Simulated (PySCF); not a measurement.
Gas-phase reaction: 2 SiCl3 + Si + 3 F2 = 3 SiCl2F2

Method: PySCF energies (xtb for GFN2) plus ideal-gas RRHO corrections (1 bar). † marks an energy on the PBE0/def2-TZVP geometry and frequencies; other levels use their own. MP2 freezes the core. 6-31G* has spherical d functions here. Open shells (unrestricted): SiCl3 (multiplicity 2), Si (multiplicity 3, electronic degeneracy 9); the rest are closed-shell singlets. GFN2 has no spin-polarisation term. Spin-orbit splitting is ignored; it lowers the true energy and changes the entropy of Si. B3LYP is the form with VWN-RPA correlation. MP2 isn't extrapolated to the basis-set limit; its ΔH°(298 K) is -3116.1 kJ in def2-SVP and -3284.7 kJ in def2-TZVPP. The harmonic model lacks anharmonicity and excited electronic states, which grow with temperature; levels with a mode under 35 cm⁻¹ are left out.

ΔH° and ΔS° at 298 K: B3LYP/6-31G* -2997 kJ, -448 J/K; BLYP/def2-TZVP† -2956 kJ, -446 J/K; GFN2-xTB -2724 kJ, -429 J/K; MP2/def2-TZVPP† -3285 kJ, -446 J/K; PBE0/def2-SVP† -2985 kJ, -446 J/K.

Q: With the heat capacities included, give log10 K (1 bar) at 1400, 1600, 1800, 2000, 2500 K from B3LYP/6-31G*, BLYP/def2-TZVP†, GFN2-xTB, MP2/def2-TZVPP†, PBE0/def2-SVP†.

A: 
```tsv
T (K)	B3LYP/6-31G*	BLYP/def2-TZVP†	GFN2-xTB	MP2/def2-TZVPP†	PBE0/def2-SVP†
1400	88.8	87.4	79.5	99.6	88.5
1600	74.9	73.7	66.9	84.4	74.6
1800	64.1	63.1	57.1	72.6	63.9
2000	55.5	54.6	49.3	63.2	55.3
2500	40.0	39.3	35.3	46.2	39.9
```
